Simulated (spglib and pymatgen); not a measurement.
NdZnIn structure problem

```cif
data_In2Nd2Zn2
_chemical_formula_sum 'Nd2 Zn2 In2'
_space_group_name_H-M_alt 'P63/mmc'
_space_group_IT_number 194
_space_group_name_Hall '-P 6c 2c'
_cell_length_a 4.69565
_cell_length_b 4.69565
_cell_length_c 7.68493
_cell_angle_alpha 90.000
_cell_angle_beta 90.000
_cell_angle_gamma 120.000
loop_
_atom_site_label
_atom_site_type_symbol
_atom_site_symmetry_multiplicity
_atom_site_Wyckoff_symbol
_atom_site_fract_x
_atom_site_fract_y
_atom_site_fract_z
_atom_site_occupancy
Nd1 Nd 2 a 0.00000 0.00000 0.00000 1
Zn1 Zn 2 d 0.66667 0.33333 0.25000 1
In1 In 2 c 0.33333 0.66667 0.25000 1
```

Problem. Which lines does a powder of this crystal give with Co Kα radiation (λ = 1.79026 Å)?

Solution. Simulated powder pattern, Co Kα, λ = 1.79026 Å (kinematic, ideal powder, no thermal factors, no anomalous dispersion; the 30 strongest lines at most, above 1 %, up to 2θ = 90°):

| 2θ (°) | d (Å) | I/Imax (%) | hkl |
|---|---|---|---|
| 25.43 | 4.067 | 5.5 | (1 0 -1 0) |
| 26.94 | 3.842 | 1.5 | (0002) |
| 28.84 | 3.594 | 5.3 | (1 0 -1 1) |
| 37.39 | 2.793 | 100 | (1 0 -1 2) |
| 44.82 | 2.348 | 59 | (1 1 -2 0) |
| 48.79 | 2.167 | 1.3 | (1 0 -1 3) |
| 53.08 | 2.003 | 1.3 | (1 1 -2 2) |
| 55.54 | 1.921 | 11 | (0004) |
| 59.75 | 1.797 | 26 | (2 0 -2 2) |
| 62.03 | 1.737 | 1.0 | (1 0 -1 4) |
| 74.03 | 1.487 | 27 | (1 1 -2 4) |
| 77.69 | 1.427 | 25 | (2 1 -3 2) |
| 82.65 | 1.356 | 10 | (3 0 -3 0) |

Coordinates from mp-1018822 of the Materials Project (computed, not measured). (spglib and pymatgen; tolerance 0.01 Å.)
